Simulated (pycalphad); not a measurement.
CALPHAD calculation (pycalphad, COST 507 light-alloy database (1999)), 1 atm. The data set is of 1999 and partly superseded. The system is extrapolated from its subsystems; higher-order compounds may be missing. Amounts are mole fractions of atoms. Diffusion is slow at the low end, where real alloys seldom reach equilibrium.

Q: Give the equilibrium state of Al-0.43Zn-0.4Mg-0.76Cu (at.%) at 920 K.

A: LIQUID, fraction 0.503, with 0.60 Zn, 0.61 Mg, 1.4 Cu at.%; FCC_A1, fraction 0.497, with 0.25 Zn, 0.19 Mg, 0.13 Cu at.%.

Q: Give the equilibrium state of Al-0.43Zn-0.4Mg-0.76Cu (at.%) at 420 K.

A: FCC_A1, fraction 0.973, with 0.29 Zn, 0.09 Mg, 0.02 Cu at.%; ALCU_THETA, fraction 0.015, with no Zn, no Mg, 33.3 Cu at.%; SPHASE, fraction 0.009, with no Zn, 25.0 Mg, 25.0 Cu at.%; LAVES_C14, fraction 0.002, with 59.9 Zn, 33.3 Mg, 2.4 Cu at.%.

Database names, with the compositions (at.%) that they take in these runs: ALCU_THETA: Al 67 Cu 33; SPHASE: Al 50 Mg 25 Cu 25; LAVES_C14: Zn 58-63 Mg 33 Al 2-5 Cu 1-3. FCC_A1 is fcc. An entry "none" or "no" means that the model of the phase leaves that element out.
